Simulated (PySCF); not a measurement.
Gas-phase reaction: 2 BF + O2 = 2 BO + 2 F

Method: PySCF energies plus ideal-gas RRHO corrections (1 bar). Table values come from the NASA 1993 polynomials. After a fit of one offset per element over all species, the range-separated, M06-2X, PBE0/def2-QZVP and CCSD(T)/def2-TZVPP enthalpies, where run, lie to one side of the table for BO (+18 kJ/mol): a fault of the table's entry, another state or a shared error of the levels is possible; this was not checked at source. † marks an energy on the PBE0/def2-TZVP geometry and frequencies; other levels use their own. Open shells (unrestricted): O2 (multiplicity 3), BO (multiplicity 2), F (multiplicity 2, electronic degeneracy 6); the rest are closed-shell singlets. Spin-orbit splitting is ignored; it lowers the true energy and changes the entropy of F. B3LYP is the form with VWN-RPA correlation. The harmonic model lacks anharmonicity and excited electronic states, which grow with temperature; levels with a mode under 35 cm⁻¹ are left out. The table's entry may be an old estimate for BF, BO (not checked at source).

ΔH° and ΔS° at 298 K: table 391 kJ, 118 J/K; B3LYP/def2-TZVP† 397 kJ, 122 J/K; HF/def2-TZVP† 169 kJ, 122 J/K; PBE/def2-SVP 441 kJ, 122 J/K.

Problem. With the heat capacities included, give log10 K at 600, 1200, 1400, 1600, 2000 K for each.

Solution. 
```json
[
 {"T (K)": "600", "table": "-27.7", "B3LYP/def2-TZVP†": "-28.1", "HF/def2-TZVP†": "-8.2", "PBE/def2-SVP": "-31.9"},
 {"T (K)": "1200", "table": "-10.5", "B3LYP/def2-TZVP†": "-10.6", "HF/def2-TZVP†": "-0.7", "PBE/def2-SVP": "-12.6"},
 {"T (K)": "1400", "table": "-8.0", "B3LYP/def2-TZVP†": "-8.1", "HF/def2-TZVP†": "0.4", "PBE/def2-SVP": "-9.8"},
 {"T (K)": "1600", "table": "-6.1", "B3LYP/def2-TZVP†": "-6.2", "HF/def2-TZVP†": "1.2", "PBE/def2-SVP": "-7.7"},
 {"T (K)": "2000", "table": "-3.5", "B3LYP/def2-TZVP†": "-3.6", "HF/def2-TZVP†": "2.4", "PBE/def2-SVP": "-4.8"}
]
```
Ten kJ in ΔG° is worth 0.87 decades in K at 600 K and 0.26 at 2000 K. Holding ΔH° and ΔS° at their 298 K values would give -4.0 (table), -4.0 (B3LYP/def2-TZVP†), 2.0 (HF/def2-TZVP†) at 2000 K.
